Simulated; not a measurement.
Input file for the program: R-B97M-V/def2-TZVPPD on PH3 (SMILES P) with ghost functions. Files ending in .json are basis or fitting sets from the Basis Set Exchange.

Input for the program:
```yaml
crystal:
  periodic: [false, false, false]
  atoms:
    - {symbol: P, position_ang: [0.06903309, 0.04431822, 0.63388333]}
    - {symbol: H, position_ang: [-0.59173559, 1.29651161, 0.60045117]}
    - {symbol: H, position_ang: [0.08817759, -0.09367106, -0.77873763]}
    - {symbol: H, position_ang: [-1.13012025, -0.69348159, 0.78703130]}
basis:
  gaussian:
    orbitals: def2-TZVPPD.json
    ghost_atoms:
      - {symbol: C, position_ang: [0.85262273, 0.17584936, 4.39570845]}
      - {symbol: Cl, position_ang: [-0.85756367, 0.61691841, 4.06547313]}
      - {symbol: H, position_ang: [1.33025685, -0.03828942, 3.44443798]}
      - {symbol: H, position_ang: [1.33012883, 1.01699408, 4.88897796]}
      - {symbol: H, position_ang: [0.85863117, -0.69921511, 5.03841506]}
hamiltonian:
  xc: {name: B97M-V}
scf: {lower_state_search: off}
```

The head of its log:

```
WARN dft: RAYON_NUM_THREADS=1 ignored (pool sized by the plan → 1); use --threads N
Functional definition: B97M-V
these checks for a lower state are left out or cut short: stability, starts, cluster_reference, orbital_swaps, neighbouring_geometries, increment
integrals: 0.16 GiB planned
1128 factors; their error is unknown
mean field: 1.12 GiB planned
mean field evaluation 1: about -9334.6206 eV, gradient 1.3e1 eV
mean field evaluation 2: about -9334.9366 eV, gradient 1.1e1 eV
```

**Question.** Give the final energy of this run.

**Answer.** -343.0635 hartree.
